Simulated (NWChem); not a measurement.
System: CH$_{4}$Cl$_{2}$OSi; SMILES C[Si](O)(Cl)Cl

```xyz
9

C      1.6827     0.0029     1.2351
Si     0.3794     0.0007    -0.0682
O      1.1049     0.0000    -1.5451
Cl    -0.8453     1.6549     0.1115
Cl    -0.8430    -1.6549     0.1138
H      2.3146    -0.8925     1.1374
H      1.2279     0.0070     2.2361
H      2.3172     0.8959     1.1313
H      0.5416    -0.0035    -2.3255
```
Atoms are numbered in this order, from 1.

All runs: NWChem. Geometry: optimised at PBE0/def2-SVP. Level: PBE0/def2-SVP with SMD (1 M gas to 1 M solution), gas-phase geometry. Reactions with the solvent are ignored.

Estimate the computed values for solvent water. Quantities: solvation free energy (kcal/mol); cavity-dispersion-structure term (kcal/mol); dipole in solution (D).


| Item | Value |
|---|---|
| solvation free energy (kcal/mol) | -4.1 |
| cavity-dispersion-structure term (kcal/mol) | 2.8 |
| dipole in solution (D) | 1.30 |
